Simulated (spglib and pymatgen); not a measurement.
# LaSb$_{2}$Pd in P4/nmm

Space group P4/nmm, origin choice 1 (No. 129); a = 4.5337 Å, b = 4.5337 Å, c = 10.1390 Å, α = 90.00°, β = 90.00°, γ = 90.00°

| atom | site | symmetry | x | y | z |
|---|---|---|---|---|---|
| La | 2c | 4mm | 0.5000 | 0.0000 | 0.2504 |
| Sb | 2a | -4m2 | 0.0000 | 0.0000 | 0.0000 |
| Sb | 2c | 4mm | 0.0000 | 0.5000 | 0.3577 |
| Pd | 2b | -4m2 | 0.5000 | 0.5000 | 0.5000 |

Question: Expand the sites to the full conventional cell.

Answer: 8 atoms, in fractional coordinates:

```tsv
atom	x	y	z
La	0.0000	0.5000	0.7496
La	0.5000	0.0000	0.2504
Sb	0.0000	0.0000	0.0000
Sb	0.5000	0.5000	0.0000
Sb	0.0000	0.5000	0.3577
Sb	0.5000	0.0000	0.6423
Pd	0.0000	0.0000	0.5000
Pd	0.5000	0.5000	0.5000
```

Structure: Materials Project mp-1078519, relaxed with DFT. (spglib and pymatgen; tolerance 0.01 Å.)
